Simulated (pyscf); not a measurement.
Optimised with ωB97X-D3(BJ)/def2-SVP in PySCF.

### Question
PBE/def2-TZVP puts the barrier of H₃C–In(NH₂)–NH₂ (SMILES [CH3][In]([NH2])[NH2]) + H₂O (SMILES O) → H₂N–In(NH₂)–OH (SMILES [NH2][In]([NH2])[OH]) + CH₄ (SMILES C) (four-centre exchange; singlet surface; C–In, H–O broken, In–O, C–H formed) at 0.66 eV and the reaction energy at -0.55 eV, from the separated reactants. What do r²SCAN/def2-TZVP, PBE0-D3(BJ)/def2-TZVP, ωB97M-D3(BJ)/def2-TZVP give on the same structures?

### Answer
r²SCAN: ΔE‡ = 0.62 eV, ΔE = -0.58 eV; PBE0-D3(BJ): ΔE‡ = 0.73 eV, ΔE = -0.48 eV; ωB97M-D3(BJ): ΔE‡ = 0.83 eV, ΔE = -0.51 eV. PBE's barrier lies among them. Its reaction energy lies among theirs. On the reactant side the descent ends in an adduct with a In–O contact (not fully relaxed), 0.62 eV under the separated species and 1.41 eV under the saddle at ωB97X-D3(BJ)/def2-TZVP. What is counted as formed (In–O) is already present as a longer contact in the reactant adduct; forming that adduct is a step of its own. This is the saddle that the search found; another between the same sides may lie lower. Elements past Kr carry the def2 core potentials, without spin-orbit coupling.
